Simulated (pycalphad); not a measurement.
Source of the numbers: pycalphad with the COST 507 light-alloy database (1999); pressure 1 atm. These are 1990s assessments: newer ones move some temperatures and phases. Phase fractions are per mole of atoms.

Give the equilibrium state of Sn-0.8764Zn (wt.%) at 360 K.


```
T = 360.00 K, P = 101325 Pa, N = 1 mol of atoms
G = -18542 J/mol, H = 1724 J/mol, S = 56.30 J/(mol K)  (SER reference)
chemical potentials (J/mol): Sn -18597, Zn -15141
phase             fraction      x(Sn)      x(Zn)
BCT_A5              0.9869     0.9973     0.0027
HCP_ZN              0.0131   2.47e-05     1.0000
```

Give the equilibrium state of Sn-0.8764Zn (wt.%) at 490 K.


```
T = 490.00 K, P = 101325 Pa, N = 1 mol of atoms
G = -26515 J/mol, H = 7396 J/mol, S = 69.21 J/(mol K)  (SER reference)
chemical potentials (J/mol): Sn -26534, Zn -25326
phase             fraction      x(Sn)      x(Zn)
BCT_A5              0.7540     0.9974     0.0026
LIQUID              0.2460     0.9437     0.0563
```

HCP_ZN is hcp (Zn); BCT_A5 is bct (Sn).
